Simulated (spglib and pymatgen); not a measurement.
```
Cu2H3ClO3
1.0
    3.45837     1.99669     4.66786
   -3.45837     1.99669     4.66786
    0.00000    -3.99339     4.66786
Cu H Cl O
4 6 2 6
Cartesian
  0.00000   0.00000   7.00179
  0.00000   1.99669   4.66786
  1.72919   0.99835   9.33573
 -1.72919   0.99835   9.33573
  0.00000   2.38400   8.02282
  0.00000  -2.38400   5.98076
 -2.06461  -1.19200   8.02282
  2.06461   1.19200   5.98076
  2.06461  -1.19200   8.02282
 -2.06461   1.19200   5.98076
  0.00000   0.00000  11.36576
  0.00000   0.00000   2.63783
  1.29604  -0.74827   8.47809
 -1.29604   0.74827   5.52550
  0.00000   1.49653   8.47809
  0.00000  -1.49653   5.52550
 -1.29604  -0.74827   8.47809
  1.29604   0.74827   5.52550
```

Q: Find the space group, the conventional cell and the occupied Wyckoff positions.

A: Trigonal, point group -3m, Pearson symbol hR18; the primitive cell holds 18 atoms. Sites, in one of the equivalent choices of origin:

Space group R-3m, hexagonal axes (No. 166); a = b = 6.9167 Å, c = 14.0036 Å, α = β = 90.00°, γ = 120.00°

```csv
atom,site,symmetry,x,y,z
Cu,3b,-3m,0.0000,0.0000,0.5000
Cu,9e,.2/m,0.0000,0.5000,0.0000
H,18h,.m,0.1343,0.2687,0.0938
Cl,6c,3m,0.0000,0.0000,0.1884
O,18h,.m,0.2084,0.4168,0.0612
```

Structure: Materials Project mp-642737, relaxed with DFT. (spglib and pymatgen; tolerance 0.01 Å.)
